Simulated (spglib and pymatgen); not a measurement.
# TbZnPd: one structure

Space group P-62m (No. 189); a = b = 7.2532 Å, c = 3.8598 Å, α = β = 90.00°, γ = 120.00°

| atom | site | symmetry | x | y | z |
|---|---|---|---|---|---|
| Tb | 3f | m2m | 0.0000 | 0.4044 | 0.0000 |
| Zn | 3g | m2m | 0.2491 | 0.2491 | 0.5000 |
| Pd | 1a | -62m | 0.0000 | 0.0000 | 0.0000 |
| Pd | 2d | -6.. | 0.3333 | 0.6667 | 0.5000 |

Problem. Which reflections appear in the electron diffraction pattern down [101]?

Solution. one of each Friedel pair, out to 0.64 1/Å (kinematic intensities, thin crystal, no double diffraction; above 0.5 % of the strongest):

```tsv
hkl	g (1/Å)	d (Å)	I (%)
010	0.159	6.281	0.8
1 0 -1	0.304	3.289	1.0
1 -1 -1	0.304	3.289	1.0
020	0.318	3.141	14
1 1 -1	0.378	2.643	89
1 -2 -1	0.378	2.643	89
030	0.478	2.094	100
1 2 -1	0.495	2.022	18
1 -3 -1	0.495	2.022	18
2 -1 -2	0.587	1.704	5.3
2 0 -2	0.608	1.644	5.0
2 -2 -2	0.608	1.644	5.0
1 3 -1	0.630	1.588	16
1 -4 -1	0.630	1.588	16
040	0.637	1.570	3.8
```

Coordinates from mp-1079386 of the Materials Project (computed, not measured). By spglib and pymatgen, symprec 0.01 Å.
